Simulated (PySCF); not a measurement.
Gas-phase reaction: SiH₂(NH₂)₂ ⇌ HSiNH₂ + 3 H + N

Computed with PySCF and rigid-rotor harmonic-oscillator thermochemistry at 1 bar. † marks an energy on the PBE0/def2-TZVP geometry and frequencies; other levels use their own. CCSD(T) freezes the core. Open shells (unrestricted): H (multiplicity 2), N (multiplicity 4); the rest are closed-shell singlets. No R ln 2 is added for the mirror-image form of SiH₂(NH₂)₂. SiH₂(NH₂)₂, HSiNH₂: computed as isolated molecules; such fragments, hydroxides, amides, oligomers or adducts are transient or little studied in the gas. CCSD(T) isn't extrapolated to the basis-set limit; its ΔH°(298 K) is 1256.6 kJ in def2-SVP and 1344.1 kJ in def2-TZVPP. The harmonic model lacks anharmonicity and excited electronic states, which grow with temperature; levels with a mode under 35 cm⁻¹ are left out. Internal rotation in SiH₂(NH₂)₂, HSiNH₂ is treated as a harmonic vibration of one conformer, which makes the entropy rough.

ΔH° and ΔS° at 298 K: BLYP/def2-TZVP† 1356 kJ, 453 J/K; CCSD(T)/def2-SVP† 1257 kJ, 453 J/K; CCSD(T)/def2-TZVPP† 1344 kJ, 453 J/K; HF/def2-TZVP† 976 kJ, 453 J/K; PBE0/def2-TZVP 1365 kJ, 453 J/K.

Question: With the heat capacities included, give log10 K (1 bar) at 600, 1000, 1600, 1800, 2000 K from BLYP/def2-TZVP†, CCSD(T)/def2-SVP†, CCSD(T)/def2-TZVPP†, HF/def2-TZVP†, PBE0/def2-TZVP.

Answer: 
| T (K) | BLYP/def2-TZVP† | CCSD(T)/def2-SVP† | CCSD(T)/def2-TZVPP† | HF/def2-TZVP† | PBE0/def2-TZVP |
|---|---|---|---|---|---|
| 600 | -94.0 | -85.4 | -93.0 | -60.9 | -94.8 |
| 1000 | -46.4 | -41.2 | -45.7 | -26.5 | -46.8 |
| 1600 | -19.5 | -16.2 | -19.1 | -7.0 | -19.7 |
| 1800 | -14.5 | -11.6 | -14.1 | -3.4 | -14.7 |
| 2000 | -10.5 | -7.9 | -10.2 | -0.6 | -10.7 |
